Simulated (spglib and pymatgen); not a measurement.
LaSi structure problem

```yaml
crystal:
  lattice:
    - [8.49259, 0.00000, 0.00000]
    - [0.00000, 4.00734, 0.00000]
    - [0.00000, 0.00000, 6.06954]
  atoms:
    - { symbol: La, position: [0.67989, 0.25000, 0.38720] }
    - { symbol: La, position: [0.32011, 0.75000, 0.61280] }
    - { symbol: La, position: [0.82011, 0.75000, 0.88720] }
    - { symbol: La, position: [0.17989, 0.25000, 0.11280] }
    - { symbol: Si, position: [0.53296, 0.25000, 0.88379] }
    - { symbol: Si, position: [0.46704, 0.75000, 0.11621] }
    - { symbol: Si, position: [0.96704, 0.75000, 0.38379] }
    - { symbol: Si, position: [0.03296, 0.25000, 0.61621] }
```

Q: Compute the reciprocal basis b1, b2, b3 (a_i·b_j = 2π δ_ij).

A: rows in 1/Å:
```
0.7398  0.0000  0.0000
0.0000  1.5679  0.0000
0.0000  0.0000  1.0352
```

Zone volume 1.201 Å⁻³.

Q: How many irreducible k-points remain of a Γ-centred 4×8×6 mesh, with time reversal?

A: 60 of 192.

The structure is the DFT-relaxed one (GGA, GGA+U or r2SCAN) of Materials Project entry mp-1860. (spglib and pymatgen; tolerance 0.01 Å.)
